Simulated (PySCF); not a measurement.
Gas-phase reaction: C6H6 + 3 H2O ⇌ 3 CH3CHO (ethanal)

Energies from PySCF (xtb for GFN2), thermal terms from the rigid-rotor harmonic-oscillator model, ideal gas at 1 bar. 'Table' is the NASA 1993 thermochemical table (part measured, part estimated). † marks an energy on the PBE0/def2-TZVP geometry and frequencies; other levels use their own. MP2 and CCSD(T) freeze the core. 6-31G* has spherical d functions here. All species are closed-shell singlets. B3LYP is the form with VWN-RPA correlation. MP2 isn't extrapolated to the basis-set limit; its ΔH°(298 K) is 81.7 kJ in def2-SVP and 170.8 kJ in def2-TZVPP. CCSD(T) isn't extrapolated to the basis-set limit. The harmonic model lacks anharmonicity and excited electronic states, which grow with temperature; levels with a mode under 35 cm⁻¹ are left out. Internal rotation in CH3CHO (ethanal) is treated as a harmonic vibration of one conformer, which makes the entropy rough.

```tsv
level	ΔH°(298 K), kJ	minus table	ΔG°(600 K), kJ
table	144.0	-	172.2
B3LYP/6-31G*	-40.8	-184.8	-10.5
B3LYP/def2-TZVP†	79.1	-64.9	109.5
CCSD(T)/def2-SVP†	46.4	-97.6	76.8
GFN2-xTB	62.4	-81.6	92.7
M06-2X/def2-TZVP†	108.0	-36.0	138.4
MP2/def2-SVP†	81.7	-62.3	112.1
PBE/def2-SVP	15.8	-128.2	45.5
PBE/def2-TZVP†	81.2	-62.8	111.6
r2SCAN/def2-TZVP†	94.8	-49.2	125.2
ωB97M-V/def2-TZVP†	94.2	-49.8	124.6
```
